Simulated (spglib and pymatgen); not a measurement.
# Tc₃Pd: a form to analyse

Given:

```
Tc3Pd
1.0
    5.49954     0.00000     0.00000
   -2.74977     4.76274     0.00000
    0.00000     0.00000     4.37057
Tc Pd
6 2
Direct
  0.84245   0.15755   0.75000
  0.15755   0.84245   0.25000
  0.68490   0.84245   0.25000
  0.31510   0.15755   0.75000
  0.84245   0.68490   0.75000
  0.15755   0.31510   0.25000
  0.66667   0.33333   0.25000
  0.33333   0.66667   0.75000
```

Determine the space group and list the independent atoms.

Hexagonal, point group 6/mmm, Pearson symbol hP8; the primitive cell holds 8 atoms. Sites, in one of the equivalent choices of origin:

Space group P6₃/mmc (No. 194); a = 5.4995 Å, b = 5.4995 Å, c = 4.3706 Å, α = 90.00°, β = 90.00°, γ = 120.00°

```csv
atom,site,symmetry,x,y,z
Tc,6h,mm2,0.1575,0.3151,0.2500
Pd,2d,-6m2,0.6667,0.3333,0.2500
```

Coordinates from mp-861610 of the Materials Project (computed, not measured). By spglib and pymatgen, symprec 0.01 Å.
